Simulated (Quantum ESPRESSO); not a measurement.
Field gradients of RbYTe$_{2}$ from the PAW reconstruction of the field gradient on a scalar-relativistic PBE ground state (a modified build of Quantum ESPRESSO, JTH datasets). The input of pw.x:

```
&CONTROL
  calculation = 'scf'
  prefix = 'x'
  pseudo_dir = './pseudo'
  outdir = './out'
  tprnfor = .true.
/
&SYSTEM
  ibrav = 0
  nat = 8
  ntyp = 3
  ecutwfc = 40
  ecutrho = 160
  occupations = 'fixed'
  nbnd = 36
/
&ELECTRONS
  conv_thr = 1e-11
/
ATOMIC_SPECIES
Rb 85.468 Rb.GGA_PBE-JTH.UPF
Y 88.906 Y.GGA_PBE-JTH.UPF
Te 127.600 Te.GGA_PBE-JTH.UPF
CELL_PARAMETERS angstrom
    4.515410100241     0.000000000000     0.000000000000
   -2.257705050121     3.910459855314     0.000000000000
    0.000000000000     0.000000000000    17.031310000000
ATOMIC_POSITIONS crystal
Rb     0.333333000000     0.666667000000     0.250000000000
Rb     0.666666333333     0.333333666667     0.750000000000
Y     -0.000000333333     0.000000333333     0.000000000000
Y     -0.000000333333     0.000000333333     0.500000000000
Te     0.333333000000     0.666667000000     0.600140000000
Te     0.666666333333     0.333333666667     0.399860000000
Te     0.666666333333     0.333333666667     0.100140000000
Te     0.333333000000     0.666667000000     0.899860000000
K_POINTS automatic
6 6 2 0 0 0
```
Geometry: a computed entry of the Materials Project; it was not checked against measured cells. It is RbYTe2 in P6₃/mmc; whether this form has been observed was not checked. Stability against distortions was not tested. The run has no spin polarisation.

Vzz is the sum of three terms, each taken along its main axis: the smooth valence density, the ions (nucleus and frozen core) with the augmentation charges of all other spheres, and the all-electron minus smooth density in the atom's own sphere. The split hangs on the datasets.  Cores are frozen. Rb, Y, Te had no test against all-electron runs. Spin–orbit coupling is left out, a limit on Te.

```json
[
 {"site": "Rb (atoms 1, 2)", "smooth valence density": "-0.060", "ions and other spheres": "0.049", "own sphere": "(withheld)", "Vzz (a.u.)": "(withheld)"},
 {"site": "Y (atoms 3, 4)", "smooth valence density": "0.068", "ions and other spheres": "-0.068", "own sphere": "(withheld)", "Vzz (a.u.)": "(withheld)"},
 {"site": "Te (atoms 5, 6, 7, 8)", "smooth valence density": "0.000", "ions and other spheres": "-0.001", "own sphere": "(withheld)", "Vzz (a.u.)": "(withheld)"}
]
```

### Question
Some entries are withheld; supply them.

### Answer

- Rb (atoms 1, 2), own sphere: -0.361
- Rb (atoms 1, 2), Vzz (a.u.): -0.373
- Y (atoms 3, 4), own sphere: 0.023
- Y (atoms 3, 4), Vzz (a.u.): 0.023
- Te (atoms 5, 6, 7, 8), own sphere: -0.079
- Te (atoms 5, 6, 7, 8), Vzz (a.u.): -0.079
